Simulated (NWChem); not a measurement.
C3H4ClF; SMILES C/C(F)=C\Cl

All runs: NWChem. Pople sets run with spherical d functions. STO-3G and 3-21G are far too small for this property and stand as cheap habits. Structure relaxed at the B3LYP/6-31G* (spherical d) level. Vertical excitations in the gas phase; the lowest state need not have the same character in each row.

| level | basis functions | lowest excitation, singlet (eV) | oscillator strength of that lowest state | lowest state with f > 0.02, singlet (eV) | oscillator strength of that bright state | orbital gap (eV) |
|---|---|---|---|---|---|---|
| B3LYP/3-21G, TDA | 57 | 6.36 | 0.001 | 7.57 | 0.442 | 6.97 |
| B3LYP/6-31G*, TDA | 82 | … | 0.000 | … | … | … |
| B3LYP/6-31+G*, TDA | 102 | 5.83 | 0.001 | 7.04 | 0.415 | 6.76 |
| B3LYP/def2-SVP, TDA | 94 | 6.48 | 0.000 | 7.26 | 0.439 | 6.81 |
| B3LYP/def2-SVPD, TDA | 142 | 5.93 | 0.001 | 6.98 | 0.417 | 6.71 |

**Question.** Fill in the missing entries.

**Answer.** 
- B3LYP/6-31G*, TDA, lowest excitation, singlet (eV): 6.13
- B3LYP/6-31G*, TDA, lowest state with f > 0.02, singlet (eV): 7.41
- B3LYP/6-31G*, TDA, oscillator strength of that bright state: 0.460
- B3LYP/6-31G*, TDA, orbital gap (eV): 6.91
